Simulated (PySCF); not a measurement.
HCl₅Si₂, charge +1, doublet, geometry from GFN2-xTB (a state made from the parent by changing its charge; the spin is typed, not shown lowest); DF-PBE0/6-31G run with PySCF.

Input for PySCF:
```python
from pyscf import gto, scf, dft

mol = gto.M(
    atom='''
Cl    1.79177327   -1.98494557    0.64278414
Si    1.58922965   -0.26487060   -0.29501279
Cl    2.33530489    1.32988122    0.58775980
Si   -1.11758179    0.17903862   -0.23807419
Cl   -1.51182943    0.23555507    1.70289025
Cl   -1.28285280    1.90810671   -1.18913564
Cl   -1.82382338   -1.39935627   -1.20312081
H     1.75119653   -0.31545246   -1.73680415
''',
    basis='6-31g',
    charge=1,
    spin=1,
    verbose=5,
)

mf = dft.UKS(mol)
mf.xc = 'pbe0'
mf = mf.density_fit(auxbasis='def2-universal-jkfit')
mf.kernel()
mf.analyze()
```

**Question.** What does PySCF print? Leave out banner, timings and long lists.

**Answer.** 
```
PySCF version 2.14.0

[INPUT] verbose = 5
[INPUT] max_memory = 4000
[INPUT] num. atoms = 8
[INPUT] num. electrons = 113
[INPUT] charge = 1
[INPUT] spin (= nelec alpha-beta = 2S) = 1
[INPUT] symmetry False subgroup None
[INPUT] Mole.unit = angstrom
[INPUT] Symbol           X                Y                Z      unit          X                Y                Z       unit  Magmom
[...]
[INPUT] ---------------- BASIS SET ----------------
[INPUT] l, kappa, [nprim/nctr], expnt,             c_1 c_2 ...
[INPUT] Cl
[...]
                                3780.35           0.014034
                                860.474           0.069097
                                242.145           0.237452
                                77.3349           0.483034
                                26.247            0.339856
[...]
                                116.984           -0.030714
                                37.4153           -0.112528
                                13.7834           0.045016
                                5.45215           0.589353
                                2.22588           0.465206
[...]
                                1.14427           0.061589
                                0.420377          1.06018
[...]
                                116.984           0.030318
                                37.4153           0.12988
                                13.7834           0.327951
                                5.45215           0.453527
                                2.22588           0.252154
[...]
                                1.14427           0.323572
                                0.420377          0.743507
[...]
[INPUT] H
[...]
                                2.8253937         0.23472695
                                0.6401217         0.81375733
[...]
[INPUT] Si
[...]
                                2425.58           0.0149288
                                553.867           0.0728478
                                156.34            0.24613
                                50.0683           0.485914
                                17.0178           0.325002
[...]
                                69.8731           -0.0357146
                                22.3363           -0.114985
                                8.15039           0.0935634
                                3.13458           0.603017
                                1.22543           0.418959
[...]
[...]
converged SCF energy = -2879.09879204298  <S^2> = 0.7512002  2S+1 = 2.0011998
Total Energy =                       -2879.098792042982041
[...]
spin_pop of  4 Cl 2py       0.00000
spin_pop of  4 Cl 2pz       0.00000
spin_pop of  4 Cl 3px       0.09323
spin_pop of  4 Cl 3py       0.00153
spin_pop of  4 Cl 3pz       0.01512
spin_pop of  4 Cl 4px       0.00096
spin_pop of  4 Cl 4py       0.00005
spin_pop of  4 Cl 4pz       0.00015
spin_pop of  5 Cl 1s       -0.00000
spin_pop of  5 Cl 2s       -0.00000
spin_pop of  5 Cl 3s        0.00013
spin_pop of  5 Cl 4s        0.00017
spin_pop of  5 Cl 2px       0.00000
spin_pop of  5 Cl 2py       0.00000
spin_pop of  5 Cl 2pz       0.00000
spin_pop of  5 Cl 3px       0.08174
spin_pop of  5 Cl 3py       0.02367
spin_pop of  5 Cl 3pz       0.00147
spin_pop of  5 Cl 4px       0.00087
spin_pop of  5 Cl 4py       0.00015
spin_pop of  5 Cl 4pz       0.00005
spin_pop of  6 Cl 1s       -0.00000
spin_pop of  6 Cl 2s       -0.00000
spin_pop of  6 Cl 3s        0.00013
spin_pop of  6 Cl 4s        0.00017
spin_pop of  6 Cl 2px       0.00000
spin_pop of  6 Cl 2py       0.00000
spin_pop of  6 Cl 2pz       0.00000
spin_pop of  6 Cl 3px       0.10407
spin_pop of  6 Cl 3py       0.00131
spin_pop of  6 Cl 3pz       0.00165
spin_pop of  6 Cl 4px       0.00088
spin_pop of  6 Cl 4py       0.00013
spin_pop of  6 Cl 4pz       0.00005
spin_pop of  7 H 1s        0.04621
spin_pop of  7 H 2s        0.00022
 ** Mulliken Spin Density (per atom)  **
spin density of  0 Cl =      0.11425
spin density of  1 Si =      0.20502
spin density of  2 Cl =      0.11440
spin density of  3 Si =      0.19194
spin density of  4 Cl =      0.11134
spin density of  5 Cl =      0.10823
spin density of  6 Cl =      0.10839
spin density of  7 H =      0.04643
 ** Mulliken pop alpha/beta on meta-lowdin orthogonal AOs **
 ** Mulliken pop       alpha | beta **
In total            57.00000 | 56.00000
 ** Mulliken atomic charges   ( Nelec_alpha | Nelec_beta ) **
charge of  0Cl =     -0.04532  (     8.57978      8.46553 )
charge of  1Si =      0.56920  (     6.81791      6.61289 )
charge of  2Cl =     -0.04527  (     8.57983      8.46544 )
charge of  3Si =      0.64357  (     6.77419      6.58225 )
charge of  4Cl =     -0.05320  (     8.58227      8.47093 )
charge of  5Cl =     -0.05415  (     8.58119      8.47296 )
charge of  6Cl =     -0.05422  (     8.58130      8.47292 )
charge of  7H =      0.03938  (     0.50352      0.45709 )

WARN: System has nonzero charge 1; the dipole moment is origin-dependent.
Location of origin: [0. 0. 0.]

Dipole moment(X, Y, Z, Debye):  1.36774, -0.25276, -1.79024
```
